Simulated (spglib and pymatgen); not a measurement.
# Pr2(CuSn2)3: a form to analyse

The cell below is in an arbitrary setting: basis, origin, orientation and order of atoms are not standard.

```
Pr2(CuSn2)3
1.0
    2.24290     2.24290    13.10065
    4.48580    -4.48580     0.00000
   -2.24290     2.24290   -13.10065
Cu Pr Sn
3 2 6
Direct
  0.29299   0.28882   0.18990
  0.79299   0.43672   0.98570
  0.79299   0.93672   0.98570
  0.29299   0.83912   0.29050
  0.29299   0.52742   0.66710
  0.79299   0.62302   0.35830
  0.79299   0.23472   0.58170
  0.79299   0.73472   0.58170
  0.29299   0.99322   0.59870
  0.29299   0.38502   0.38230
  0.79299   0.12302   0.35830
```

**Question.** Determine the space group and list the independent atoms.

**Answer.** Tetragonal, point group 4mm, Pearson symbol tI22; the primitive cell holds 11 atoms. Sites, in one of the equivalent choices of origin:

Space group I4mm (No. 107); a = 4.4858 Å, b = 4.4858 Å, c = 26.2013 Å, α = 90.00°, β = 90.00°, γ = 90.00°

```tsv
atom	site	symmetry	x	y	z
Pr	2a	4mm	0.0000	0.0000	0.9965
Pr	2a	4mm	0.0000	0.0000	0.6848
Cu	4b	2mm.	0.0000	0.5000	0.0872
Cu	2a	4mm	0.0000	0.0000	0.2351
Sn	4b	2mm.	0.0000	0.5000	0.2892
Sn	4b	2mm.	0.0000	0.5000	0.4009
Sn	2a	4mm	0.0000	0.0000	0.1389
Sn	2a	4mm	0.0000	0.0000	0.5307
```

Coordinates from mp-1205484 of the Materials Project (computed, not measured). Worked out with spglib and pymatgen to 0.01 Å.
